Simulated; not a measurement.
# Cs2PbI2Cl2 (I4/mmm): excitons and absorption by GW and BSE

Wanted: the optical gap of Cs2PbI2Cl2 (I4/mmm), as against its quasiparticle gap.

Method: G0W0 and the Bethe-Salpeter equation on PBE, plane waves, PAW.

### 1. Starting point

The structure is tetragonal, space group I4/mmm (No. 139). Conventional cell: a = 5.768 Å, b = 5.768 Å, c = 19.486 Å, α = 90.00°, β = 90.00°, γ = 90.00°. Nearest to Cs lie 4 Cl at 3.86 Å and 5 I at 3.94 to 4.13 Å. Nearest to Pb lie 4 Cl at 2.88 Å and 2 I at 3.24 Å. Nearest to I lie 1 Pb at 3.24 Å and 5 Cs at 3.94 to 4.13 Å. Nearest to Cl lie 2 Pb at 2.88 Å and 4 Cs at 3.86 Å. Farther neighbours and most contacts between anions are not listed.

The cell and positions are those that the Materials Project relaxed with its own functionals (PBE, PBE+U or r2SCAN), kept fixed. Spin-orbit coupling is left out unless a step names it.

### 2. The shift of the conduction bands

Now the one-shot GW correction: screening in the RPA, then the self-energy of the levels asked for. This step takes PAW set soft_1 files.

This step: G0W0 on PBE, plane waves, PAW; PAW set soft_1.

The input, input.yaml:

```yaml
crystal:
  lattice:
    - [-2.8838975, 2.8838975, 9.7428095]
    - [2.8838975, -2.8838975, 9.7428095]
    - [2.8838975, 2.8838975, -9.7428095]
  atoms:
    - { symbol: Cs, position: [0.368645, 0.368645, 0.0] }
    - { symbol: Cs, position: [0.631355, 0.631355, 0.0] }
    - { symbol: Pb, position: [0.0, 0.0, 0.0] }
    - { symbol: I, position: [0.166328, 0.166328, 0.0] }
    - { symbol: I, position: [0.833672, 0.833672, 0.0] }
    - { symbol: Cl, position: [0.5, 0.0, 0.5] }
    - { symbol: Cl, position: [0.0, 0.5, 0.5] }
kpoints:
  mp_grid: { grid: [4, 4, 4] }
hamiltonian:
  xc: pbe
  pseudopotentials: { kind: paw, paw: { folder: soft_1 } }
scf:
  occupations: { method: fixed }
gw:
  n_empty_bands: 1090
  ecut_chi: 130.0
  qp_bands: [v2, c2]
  qp_kpoints: band_edges
  screening: { model: contour_deformation }
```

On the command line:

```console
> dft run input.yaml --threads 2 --pin off --max-ram 92160MiB --backend cuda --events-out ev --progress --plain --runs-dir out --devices 1 --max-vram 13GiB
```

Numbers of over 12 decimals in the logs are rounded to 6 here.

The log of the run:

```text
GPUs: using 1 of 1 available (devices: 1).
Engine: dft, x86_64-unknown-linux-gnu
Pseudopotentials: kind: paw
Pseudopotential: Cs, paw, valence charge 9, recommended cutoff 420 eV (normal), soft_1/Cs.paw
Pseudopotential: Pb, paw, valence charge 14, recommended cutoff 420 eV (normal), soft_1/Pb.paw
Pseudopotential: I, paw, valence charge 17, recommended cutoff 420 eV (normal), soft_1/I.paw
Pseudopotential: Cl, paw, valence charge 7, recommended cutoff 420 eV (normal), soft_1/Cl.paw
Functional definition: PBE
  parameter kappa = 0.804
  parameter beta = 0.066725
  exchange = pbe_x(kappa = kappa, mu = beta*pi^2/3)
  correlation = pbe_c(beta = beta)
device memory: the entry about to start is reckoned to put 3.7 GiB on a device that reports 40.7 GiB free (of which the cap on the GPU budget leaves the run 13.0 GiB)
GPU FFT provider: cuFFT
GPU libraries: cuBLAS 13.8.2, cuFFT 12.4.0, cuSOLVER 12.3.4
Crystal: 7 atoms, lattice volume = 324.119 Å³
Basis set: ecut = 420 eV, 6401 PW (Γ)
Bands: 48, of which v1, the nominal top of the filled ones, is band 40 counted from 1 (39 counted from 0)
Symmetry: 16 space group operations
Space group: I4/mmm (ITA 139), of the structure as read, at distance tolerance 6.9e-5 Å
k-points: 13 of 64
Non-local potential: Cs, projectors of the file, l = 0: 3, l = 1: 2, l = 2: 2, l = 3: 2
Non-local potential: Pb, projectors of the file, l = 0: 2, l = 1: 2, l = 2: 2, l = 3: 1
Non-local potential: I, projectors of the file, l = 0: 2, l = 1: 2, l = 2: 2, l = 3: 1
Non-local potential: Cl, projectors of the file, l = 0: 2, l = 1: 2, l = 2: 1
[...]
k-point 1: bands = [... 36 lower, 2.1058, 2.1359, 2.2987, 2.4417, 6.7491, 6.9977, 7.0182, 7.8449, ... 4 higher]
  k-point 2: bands = [... 36 lower, 2.0495, 2.2012, 2.3478, 2.8542, 5.3705, 5.4700, 6.3578, 8.4959, ... 4 higher]
  k-point 12: bands = [... 36 lower, 2.1961, 2.3358, 2.3358, 2.4701, 6.6481, 7.4735, 7.5612, 7.6404, ... 4 higher]
--- G₀W₀: contour deformation, 6 samples at zero and on the imaginary axis and 2 off it, 64 q-points, 1090 empty bands' worth ---
  eigenvalues of the whole cell's RPA ε∞ on this k-mesh (on a slab, of 1 + 4πα/V) = 3.3543, 3.3543, 3.3575; static W/v taken at q = 0 is 0.298101
  gw.qp_kpoints: band_edges: 13 of 13 stored k-points solved, in 1 pass; an edge of the gap read off the rows below is read off those points alone
    ik  band        ε_KS         Σx   Σc(E_QP)       V_xc       Z   E_QP_lin       E_QP  E_QP is
     0    39      2.3731   -17.0045     1.8423   -13.7821  0.7650     0.9416     0.9930  root
     0    40      2.3731   -17.0045     1.8423   -13.7821  0.7650     0.9416     0.9930  root
     0    41      6.8386    -3.8869    -3.1279    -7.3260  0.8339     7.1511     7.1498  root
     0    42      7.1129    -8.7090    -3.4021   -12.6928  0.7927     7.7004     7.6945  root
     1    39      2.2987   -16.8746     1.8543   -13.6349  0.7646     0.8617     0.9134  root
     1    40      2.4417   -16.8883     1.3787   -14.2809  0.7732     1.1795     1.2129  root
     1    41      6.7491    -8.6511    -3.2990   -12.4974  0.7971     7.3010     7.2964  root
     1    42      6.9977    -8.4299    -3.5564   -12.5407  0.7889     7.5580     7.5521  root
[...]
12    39      2.3358   -16.8858     1.8411   -13.6524  0.7651     0.8916     0.9435  root
    12    40      2.4701   -16.8726     1.3644   -14.2843  0.7733     1.2134     1.2462  root
    12    41      6.6481    -7.4766    -3.1935   -11.1248  0.8073     7.1059     7.1029  root
    12    42      7.4735    -3.1247    -3.0378    -6.5408  0.8328     7.8538     7.8517  root
[key lines of the parts left out:]
SCF converged after 9 iterations
Free energy (F): -40445.811960 eV
Fermi energy:    2.854174 eV
```

Run time: 2.6 min. Hardware: 1 × NVIDIA H100 80GB HBM3 (shared by 6 runs) with 2 threads of AMD EPYC 7R13 (Zen 3), shared host; peak memory 5.4 GiB.

This step gave:

```yaml
bands_summed: 1130
rpa_eps_infinity_on_this_mesh_eigenvalues: 3.354, 3.354, 3.358
plane_waves_in_the_screening_matrix: 1087
q_points_in_the_mesh: 64
g0w0_gap_on_the_mesh: 4.046 eV
k_of_the_valence_top: 0, 0, -0.5
k_of_the_conduction_bottom: 0, 0, -0.5
starting_gap_on_the_mesh: 2.516 eV
z_at_the_valence_top: 0.7791
z_at_the_conduction_bottom: 0.8075
least_direct_g0w0_gap_on_the_computed_points: 4.046 eV
```

The gap on the mesh goes from 2.52 eV to 4.05 eV, a correction of +1.53 eV. Between the two edge states, bare exchange in place of the xc potential would open the gap by 5.85 eV, and correlation takes back 4.32 eV.

The least gap on the mesh changes by +1.529 eV; this is taken as a rigid shift (scissors) of the empty bands in the next step.

### 3. The Bethe-Salpeter equation

Light makes an electron and a hole together. The Bethe-Salpeter equation adds their screened attraction and their exchange, in a window of bands around the gap. The screening is rebuilt for this mesh, statically, with 526 empty bands and 150 eV, which need not match the G0W0 run that gave the shift.

This step: Bethe-Salpeter equation with static RPA screening on PBE, plane waves, PAW; PAW set soft_1.

input.yaml, the sections that differ from step 2:

```yaml
kpoints:
  mp_grid: { grid: [6, 6, 6] }
gw:
  n_empty_bands: 526
  ecut_chi: 150
  qp_bands: [v1, c1]
  qp_kpoints: []
  bse:
    transition_bands: [v6, c6]
    qp_source: scissors
    spin: both
    broadening: 0.15
    e_max: 10
    de: 0.1
    n_excitons: 12
    scissors: 1.529
# crystal, hamiltonian, scf: as in step 2
```

The log of the run:

```text
GPUs: using 1 of 1 available (devices: 1).
[...]
GPU FFT provider: cuFFT
GPU libraries: cuBLAS 13.8.2, cuFFT 12.4.0, cuSOLVER 12.3.4
Crystal: 7 atoms, lattice volume = 324.119 Å³
Basis set: ecut = 420 eV, 6401 PW (Γ)
Bands: 48, of which v1, the nominal top of the filled ones, is band 40 counted from 1 (39 counted from 0)
[... 1 set-up line left out ...]
[...]
k-points: 30 of 216
[...]
GPU buffer pool allocated for 373248 grid points (all kernels)
[...]
SCF iter   1: F=—  HF=-40449.165409 eV  |F-HF|=—  |Δ(HF+E_count)|=         —  Δρ=2.63e-2  dr2=8.67e0  ethr=3.10e-3  ⟨swp⟩=6.6  Hψ=5217  notcnv=0  defer=165
[...]
SCF iter   9: F=-40445.821448 eV  HF=-40445.821448 eV  |F-HF|=3.72e-8  |Δ(HF+E_count)|=   2.13e-6  Δρ=2.66e-6  dr2=2.16e-8  ethr=1.25e-10  ⟨swp⟩=20.2  Hψ=8702  notcnv=0
SCF 1 converged in 9 iterations: F = -40445.821448 eV  dr2 = 2.16e-8
[...]
NSCF: frozen V_eff on 30 k-points
[...]
G₀W₀ screening: q 1/30
[... further progress lines ...]
BSE kernel: spin channel 1/2
BSE solve: spin channel 1/2
BSE kernel: spin channel 2/2
BSE solve: spin channel 2/2
[...]
SCF converged after 9 iterations
Free energy (F): -40445.821448 eV
[...]
Internal energy: -40445.821448 eV  (E = F + TS)
E sigma→0 (E₀):  -40445.821448 eV
Fermi energy:    2.853233 eV
[...]
--- Band table (eV; the first three rows and the last of 30) ---
  k-point 0: bands = [... 36 lower, 2.1644, 2.1906, 2.3739, 2.3739, 6.8385, 7.1144, 7.8393, 7.9631, ... 4 higher]
  k-point 1: bands = [... 36 lower, 2.1216, 2.1354, 2.3362, 2.3522, 6.9323, 7.3818, 7.7276, 7.7594, ... 4 higher]
  k-point 2: bands = [... 36 lower, 2.0780, 2.2079, 2.2596, 2.5726, 6.2640, 6.2683, 6.5618, 8.2700, ... 4 higher]
  k-point 29: bands = [... 36 lower, 2.1969, 2.3367, 2.3367, 2.4712, 6.6489, 7.4734, 7.5605, 7.6410, ... 4 higher]
--- G₀W₀: static screening alone, 216 q-points, 526 empty bands' worth ---
[...]
no quasiparticle row is asked (gw.qp_kpoints: []): no self-energy is formed
--- BSE, the full Hamiltonian: transition bands 35..46 (1-based), QP source scissors Δ = 1.5290 eV, η = 0.1500 eV ---
  direct gap over the transition bands E_g = 4.0467 eV
  independent-particle ε₂ (isotropic): the first peak in photon energy that reaches 0.5 of the largest value on the photon grid stands at 5.6000 eV
  singlet: D = 7794 transitions (at most N_k N_v N_c = 216·6·7), matrices of 60.98 MB by symmetry, their asymmetry as assembled 3.66e-13
    solver: dense (7794 poles)
    ε₂ (isotropic): the first peak in photon energy that reaches 0.5 of the largest value on the photon grid stands at 4.4000 eV
    lowest excitons Ω (binding E_g − Ω): Ω1 = 3.4986 eV (0.5480 eV) Ω2 = 3.4986 eV (0.5480 eV) Ω3 = 3.7968 eV (0.2498 eV)
  triplet (exchange-off; dark — its exciton energies are the physical product): D = 7794 transitions (at most N_k N_v N_c = 216·6·7), matrices of 60.98 MB by symmetry, their asymmetry as assembled 3.66e-13
    solver: dense (7794 poles)
[...]
```

The job ended after 11 min (1 × NVIDIA H100 80GB HBM3 (shared by 6 runs) with 2 threads; peak memory 12 GiB; 21 min of CPU time).

bse_excitons_triplet.tsv:

```text
# bse excitons: channel = triplet (dark — its exciton energies are the physical product), n_excitons = 12 (ranked ascending in energy_ev)
# transition_bands = [35, 46] (1-based inclusive; [v6, c6]), kernel dimension D = 7794 (at most N_k N_v N_c = 216 x 6 x 7), memory of the matrices that symmetry leaves = 60977120 bytes
# qp_source = scissors, shift_ev = 1.529000
# broadening_ev = 0.150000
# hamiltonian = full (excitation and de-excitation coupled)
# exchange_cutoff = none
# solver = dense
# direct_gap_ev = 4.046669
# matrix_asymmetry = 3.663408e-13
# rank	energy_ev	weight_ang2	binding_ev
1	3.416245	2.084918e1	0.630424
2	3.416245	2.084918e1	0.630424
3	3.616662	2.321193e2	0.430007
4	3.794314	3.890642e-1	0.252355
5	3.794314	3.890642e-1	0.252355
6	3.798545	0.000000e0	0.248124
7	3.798545	0.000000e0	0.248124
8	3.888397	2.906716e-1	0.158272
9	3.888397	2.906716e-1	0.158272
10	3.898253	3.570141e-1	0.148416
11	3.898253	3.570141e-1	0.148416
12	3.912359	0.000000e0	0.134310
```

This step gave:

| Quantity | Value |
| --- | --- |
| RPA ε∞ on this mesh (eigenvalues) | 3.186, 3.186, 3.353 |
| lowest singlet exciton | 3.499 eV |
| binding of the lowest state below the direct gap | 0.5480 eV |
| first strong exciton (over a fiftieth of the strongest listed) | 3.499 eV |
| direct gap of the transition levels | 4.047 eV |
| transitions in the window | 7794 |
| lowest triplet exciton | 3.416 eV |
| triplet binding | 0.6304 eV |

The binding is 1.8 times the screened Coulomb term of one mesh cell (0.31 eV), so it is not shown settled.

The lowest singlet stands at 3.499 eV, 0.548 eV under the least direct gap on its mesh.

Singlet. Lines of the exciton spectrum (strongest = 100):

```
position (eV)  lines merged             label  weight, relative
        3.499             2  binding 0.548 eV               100
        3.797             2  binding 0.250 eV               2.9
        3.799             2  binding 0.248 eV               0.0
        3.891             2  binding 0.156 eV               0.6
        3.912             2  binding 0.134 eV               0.0
        3.914             2  binding 0.133 eV               8.2
```

Labels count from the least direct gap. A state built on deeper or higher bands can be bound though it lies near or above that gap.

The ε₂ has structure finer than the step of the table below, so its rows give means over 0.5 eV, whole bins alone (the curve runs from 0 to 10 eV). Peaks (eV: height): BSE xx=yy 3.50: 2.15, 4.70: 1.80, 5.30: 1.65, 6.20: 1.96; BSE zz 4.40: 12.3; no interaction, no local fields xx=yy 4.40: 1.16, 5.50: 2.12, 7.60: 2.84; no interaction, no local fields zz 5.60: 12.4.

Lorentzian half-width 0.15 eV; transition window only. Limits: finite bands, cutoff and mesh; no spin-orbit coupling; exciton not shown settled in the k mesh. ε₂ against photon energy; means over each step:

```
photon energy (eV)  BSE xx=yy  BSE zz  no interaction, no local fields xx=yy  no interaction, no local fields zz
               0.5    0.00544  0.0112                                0.00306                             0.00682
               1.0     0.0119  0.0242                                0.00648                              0.0143
               1.5     0.0211  0.0413                                 0.0108                              0.0233
               2.0     0.0371  0.0673                                 0.0168                              0.0352
               2.5     0.0755   0.113                                 0.0266                              0.0522
               3.0      0.273   0.212                                 0.0465                              0.0792
               3.5       1.37   0.516                                  0.113                               0.128
               4.0      0.685    2.97                                  0.621                               0.241
               4.5       1.39    9.69                                  0.970                               0.702
               5.0       1.43    3.88                                  0.928                                2.73
               5.5       1.40    1.75                                   1.58                                9.68
               6.0       1.75    1.40                                  0.919                                6.21
               6.5       1.63    1.05                                  0.841                                2.25
               7.0       1.18   0.782                                   1.53                                1.31
               7.5      0.708   0.495                                   2.59                                1.33
               8.0      0.263   0.193                                   1.74                                1.20
               8.5     0.0849   0.111                                  0.456                               0.394
               9.0     0.0400  0.0480                                  0.128                               0.166
               9.5     0.0253  0.0311                                 0.0594                              0.0721
```

### 4. Results

* direct gap of the transition levels: 4.047 eV
* lowest singlet exciton: 3.499 eV (not shown settled in the k mesh)
* binding of the lowest state below the direct gap: 0.548 eV (not shown settled in the k mesh)
* first strong exciton (over a fiftieth of the strongest listed): 3.499 eV (not shown settled in the k mesh)
* lowest triplet exciton: 3.416 eV (not shown settled in the k mesh)
* BSE settings: 6×6×6 mesh, bands v6 to c6, scissors 1.529 eV, screening to 150 eV, broadening 0.15 eV
* known limits: not at the basis limit; no spin-orbit coupling

What this shows: The lowest singlet lies at 3.499 eV, 0.548 eV below the direct gap of 4.047 eV and is bright. The lowest triplet lies 82 meV below the lowest singlet; electron-hole exchange lifts the singlet. Averaged over the axes and within the window, the tallest peak of ε₂ lies at 5.6 eV without the electron-hole interaction and at 4.4 eV with it (not always the same feature), and its height goes from 5.3 to 5.0; the share of the area under ε₂ that lies below the direct gap goes from 3 % (broadening alone) to 13 %. One cell of this mesh carries a screened Coulomb term of about 0.31 eV (Madelung constant of a cube times e² over ε∞ and the supercell's size, a rough estimate for this lattice), and the binding is 1.8 times that, so this mesh alone does not show it settled. A rigid shift treats all transitions alike. In the G0W0 table the openings from the upper filled bands to the empty bands at the same k run from +1.53 to +1.98 eV (median +1.80), where the shift is +1.53 eV, so peaks stand off by such differences. Screening is static and electronic alone, with no phonons, and the spectrum holds only transitions inside the band window. Where an edge is built on 6p states of lead, bismuth or thallium, scalar-relativistic gaps usually stand too wide, by a few tenths to over one eV. The many-body steps are scalar-relativistic: spin-orbit coupling is not in them.

[Paths, hosts, dates, memory and timing lines, banners, echoed tables and standing remarks are left out of the program output.]

[Logs are printed without paths, hosts, clocks, repeated set-up lines and the standing remarks that a program may print on its own settings, such as how far it seeks lower states.]

[Runs of the session that timed out or met a known fault of the program may be left out.]

[Cells called generated may have been cut or substituted from an entry of the Crystallography Open Database or the Materials Project.]

[Hosts, paths, dates, database ids (printed as entryN), source tags and the programs' standing remarks are cut or masked in the printed files.]
